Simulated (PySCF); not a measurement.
Gas-phase reaction: SiF2 + 2 SiH4 ⇌ SiH2 + 2 SiH3F

Computed with PySCF (xtb for GFN2) and rigid-rotor harmonic-oscillator thermochemistry at 1 bar. The comparison is the NASA 1993 polynomial table, which mixes measured and estimated data. After a fit of one offset per element over all species, the range-separated, M06-2X, PBE0/def2-QZVP and CCSD(T)/def2-TZVPP enthalpies, where run, lie to one side of the table for SiF2 (-43 kJ/mol), SiH3F (+16 kJ/mol): a fault of the table's entry, another state or a shared error of the levels is possible; this was not checked at source. † marks an energy on the PBE0/def2-TZVP geometry and frequencies; other levels use their own. MP2 and CCSD(T) freeze the core. 6-31G* has spherical d functions here. All species are closed-shell singlets. For this reaction the table lies outside the span of B3LYP, CCSD(T), M06-2X, MP2, PBE0, r2SCAN, ωB97M-V, ωB97X-V in their largest bases here; which side is off was not settled. MP2 isn't extrapolated to the basis-set limit. CCSD(T) isn't extrapolated to the basis-set limit. The table's entry may be an old estimate for SiF2, SiH2, SiH3F (not checked at source).

```csv
level,"ΔH°(298 K), kJ"
table,11.5
CCSD(T)/def2-TZVPP†,118.9
GFN2-xTB,26.6
HF/6-31G*,?
MP2/def2-TZVPP†,122.0
PBE/def2-SVP,?
PBE/def2-TZVP†,?
PBE0/def2-SVP†,131.9
ωB97M-V/def2-TZVP†,?
```

Complete the blanks.


- HF/6-31G*, ΔH°(298 K), kJ: 98.6
- PBE/def2-SVP, ΔH°(298 K), kJ: 144.0
- PBE/def2-TZVP†, ΔH°(298 K), kJ: 138.2
- ωB97M-V/def2-TZVP†, ΔH°(298 K), kJ: 131.2
